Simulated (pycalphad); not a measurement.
Source of the numbers: pycalphad with the COST 507 light-alloy database (1999); pressure 1 atm. No gas phase is included, though pure Mg would boil below 1327 °C. The database dates from 1999; later assessments differ in places, in temperatures and in the compounds included. Diffusion is slow at the low end, where real alloys seldom reach equilibrium.

### Question
How does the equilibrium phase assembly of Mg-86.71Cu (wt.%) change on cooling from 1327 °C to 77 °C?

### Answer
```tsv
T (°C)	phases above	phases below
790.4	liquid	LAVES_C15 + liquid
725.4	LAVES_C15 + liquid	fcc + LAVES_C15
```
Changes were sought between steps of 25 K, so a narrower field can be missed.

Database names, with the compositions (at.%) that they take in these runs: LAVES_C15: Cu 67-69 Mg 31-33.
